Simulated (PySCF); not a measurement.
Gas-phase reaction: 3 GaNH2 + NH3 ⇌ 3 GaH3 + 4 N

Energies from PySCF (xtb for GFN2), thermal terms from the rigid-rotor harmonic-oscillator model, ideal gas at 1 bar. † marks an energy on the PBE0/def2-TZVP geometry and frequencies; other levels use their own. CCSD(T) freezes the core. Open shells (unrestricted): N (multiplicity 4); the rest are closed-shell singlets. GFN2 has no spin-polarisation term. Ga: all electrons, no relativistic terms. GaNH2, GaH3: computed as isolated molecules; such fragments, hydroxides, amides, oligomers or adducts are transient or little studied in the gas. CCSD(T) isn't extrapolated to the basis-set limit; its ΔH°(298 K) is 1768.8 kJ in def2-SVP and 1918.2 kJ in def2-TZVPP. The harmonic model lacks anharmonicity and excited electronic states, which grow with temperature; levels with a mode under 35 cm⁻¹ are left out.

ΔH° and ΔS° at 298 K: CCSD(T)/def2-SVP† 1769 kJ, 322 J/K; GFN2-xTB 3560 kJ, 325 J/K; M06-2X/def2-TZVP† 2095 kJ, 322 J/K.

With the heat capacities included, give log10 K (1 bar) at 500, 800, 1000, 1400, 1600 K from CCSD(T)/def2-SVP†, GFN2-xTB, M06-2X/def2-TZVP†.


```tsv
T (K)	CCSD(T)/def2-SVP†	GFN2-xTB	M06-2X/def2-TZVP†
500	-167.8	-354.7	-201.8
800	-98.1	-214.7	-119.4
1000	-74.7	-167.9	-91.8
1400	-47.9	-114.2	-60.0
1600	-39.4	-97.3	-50.1
```
